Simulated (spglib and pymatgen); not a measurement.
Film: Ca3(PO4)2, R-3m, hexagonal axes (No. 166), a = b = 5.2274 Å, c = 18.6020 Å, α = β = 90.00°, γ = 120.00°.

Substrate: Al2O3, R-3c, hexagonal axes (No. 167), a = b = 4.8050 Å, c = 13.1162 Å, α = β = 90.00°, γ = 120.00°; face (001).

Question: How well do low-index faces of Ca3(PO4)2 match Al2O3 (001)? Give a small common cell within about 3 % in length and 1 % in angle.

Answer: This is not unique; one that fits is lattice matching after Zur and McGill, cells up to 250 Å², about 3 % in length and 1 % in angle, strain as put on the film; geometry alone, chemistry at the interface ignored.

| film face | film meshes | substrate meshes | area (Å²) | side 1 (Å) | side 2 (Å) | angle (°) | strain 1 (%) | strain 2 (%) |
|---|---|---|---|---|---|---|---|---|
| (001) | none | – | – | – | – | – | – | – |
| (100) | none | – | – | – | – | – | – | – |
| (110) | none | – | – | – | – | – | – | – |
| (012) | 6 | 11 | 219.9 | 12.71 | 17.32 | 87.0 | +1.5 | +0.1 |

Al2O3: Structure: Materials Project mp-1143, relaxed with DFT.

The structure is the DFT-relaxed one (GGA, GGA+U or r2SCAN) of Materials Project entry mp-3487. (spglib and pymatgen; tolerance 0.01 Å.)
